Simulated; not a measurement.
A set of related cells and their density of states at the Fermi level.

Cell A: LaRuSi (P4/nmm), 6 atoms in the cell; this is a cell whose start was taken from, or built on, an entry of a structure database, and that this text hasn't matched to a measured one; spin state with PBE: run without spin, k-point mesh 8×8×6 on the run's own vectors.
```xyz
6
Lattice="4.2542 0.0000 0.0000 0.0000 4.2542 0.0000 0.0000 0.0000 7.1750" Properties=species:S:1:pos:R:3 pbc="T T T"
La     0.0000     2.1271     2.2658
La     2.1271     0.0000     4.9092
Si     0.0000     2.1271     5.9843
Si     2.1271     0.0000     1.1907
Ru     0.0000     0.0000     0.0000
Ru     2.1271     2.1271     0.0000
```

Cell B: LaRuSiH (P4/nmm), 8 atoms in the cell; this is a cell whose start was taken from, or built on, an entry of a structure database, and that this text hasn't matched to a measured one; spin state with PBE: run without spin, k-point mesh 8×8×6 on the run's own vectors.
```yaml
crystal:
  lattice:
    - [4.22105, 0.00000, 0.00000]
    - [0.00000, 4.22105, 0.00000]
    - [0.00000, 0.00000, 7.66728]
  atoms:
    - { symbol: La, position: [0.00000, 0.50000, 0.32949] }
    - { symbol: La, position: [0.50000, 0.00000, 0.67051] }
    - { symbol: Si, position: [0.00000, 0.50000, 0.85531] }
    - { symbol: Si, position: [0.50000, 0.00000, 0.14469] }
    - { symbol: Ru, position: [0.00000, 0.00000, 0.00000] }
    - { symbol: Ru, position: [0.50000, 0.50000, 0.00000] }
    - { symbol: H, position: [0.00000, 0.00000, 0.50000] }
    - { symbol: H, position: [0.50000, 0.50000, 0.50000] }
```

Computed with an electronic-structure code (plane waves, PAW), the program's default PAW set, cutoff 500 eV. The structures are at rest with PBE; other levels are single points on them. Neutral cells; Fermi-Dirac smearing of at most 0.05 eV in the solids, energies taken to zero width. The lattices are those relaxed with PBE, so at other levels the solids can be strained. Cells are local rest points, mostly with their start's symmetry. The runs are scalar-relativistic, without spin-orbit coupling. A dispersion term ran beside these levels; it doesn't touch the electrons. Both spins, broadened by a Gaussian of 0.2 eV on the run's mesh.

Problem. Predict the density of states at the Fermi level (states/eV per atom) of each cell with r2SCAN.

Solution. 
```json
[
 {"system": "A", "r2SCAN": "0.68"},
 {"system": "B", "r2SCAN": "0.34"}
]
```

With r2SCAN the value of A exceeds that of B by 0.34 states/eV per atom.

The program is a code for electronic structure.
